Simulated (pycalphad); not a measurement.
All values are pycalphad results on the COST 507 light-alloy database (1999) (1 atm), not direct measurements. The data set is of 1999 and partly superseded. Phase fractions are per mole of atoms. Kinetics are ignored, which matters at the lower temperatures.

**Question.** Give the equilibrium state of Cu-20.18Cr (at.%) at 327 °C.

**Answer.** 
```
T = 600.00 K, P = 101325 Pa, N = 1 mol of atoms
G = -21694 J/mol, H = 7759 J/mol, S = 49.09 J/(mol K)  (SER reference)
chemical potentials (J/mol): Cu -22868, Cr -17051
phase             fraction      x(Cu)      x(Cr)
FCC_A1              0.7982     1.0000   1.88e-07
BCC_A2              0.2018      1e-14     1.0000
```

**Question.** Give the equilibrium state of Cu-20.18Cr (at.%) at 1427 °C.

**Answer.** liquid, fraction 0.907, with 12.0 Cr at.%; bcc, fraction 0.093, with >99.99 Cr at.%.

FCC_A1 is fcc; BCC_A2 is bcc.
